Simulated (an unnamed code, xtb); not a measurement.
One start relaxed at several levels (xtb for GFN2-xTB, else the unnamed code in def2-SVP; the unnamed code runs unrestricted): [octachlorotrisilane]+ (intended: bonds 8 Cl–Si, 2 Si–Si), reference geometry (rough parent molecule geometry).

```xyz
11

Cl    -2.1360     0.5060    -1.9781
Si    -0.3846     1.3346    -1.4003
Cl    -0.8097     2.8393    -0.1184
Cl     0.5063     2.1253    -3.0278
Si     0.9116    -0.2910    -0.2851
Cl     2.6666     0.5176     0.2954
Cl     1.3495    -1.7994    -1.5513
Si    -0.2368    -1.1362     1.5946
Cl    -1.9893    -1.9459     0.9937
Cl     0.7852    -2.5375     2.6239
Cl    -0.6630     0.3874     2.8532
```
Charge +1, spin multiplicity 2.

PBE started from a stationary point reached with GFN2-xTB; PBE0 started from a stationary point reached with GFN2-xTB. Bonds are judged by distance (1.2 times the sum of covalent radii, 1.32 for bridging hydrogen, 1.5 where pieces are held stiffly; atoms across a flat four-ring of two O, N, S or halogen bridges, and doubly bridged s-block atoms, are not joined).

The multiplicity alone is fixed; the levels may sit in different spatial states.

```csv
level,first stationary point,lowering from it (kcal/mol),final structure,point group,Cl–Si bonds (Å),Si–Si bonds (Å),lowest mode (cm⁻¹),"rough cost (core-s, shared machine)"
GFN2-xTB,very flat minimum (lowest mode 4i cm⁻¹; its symmetry is not resolved),0.0,same bonds,C2v,1.988 to 1.989,2.547,4i,-
PBE,very flat minimum (lowest mode 4i cm⁻¹; its symmetry is not resolved),0.0,same bonds,C2v,2.037 to 2.045,2.463,4i,900 (from a pre-relaxed start)
PBE0,very flat minimum (lowest mode 10i cm⁻¹; its symmetry is not resolved),0.0,same bonds,C2v,…,…,10i,2000 (from a pre-relaxed start)
```

Question: Estimate the withheld PBE0 entries.

Answer: 
- PBE0, Cl–Si bonds (Å): 2.016 to 2.022
- PBE0, Si–Si bonds (Å): 2.460

GFN2-xTB: This xTB method has no spin polarisation; the multiplicity only sets the occupations.
PBE, PBE0: At the end point <S²> = 0.75.
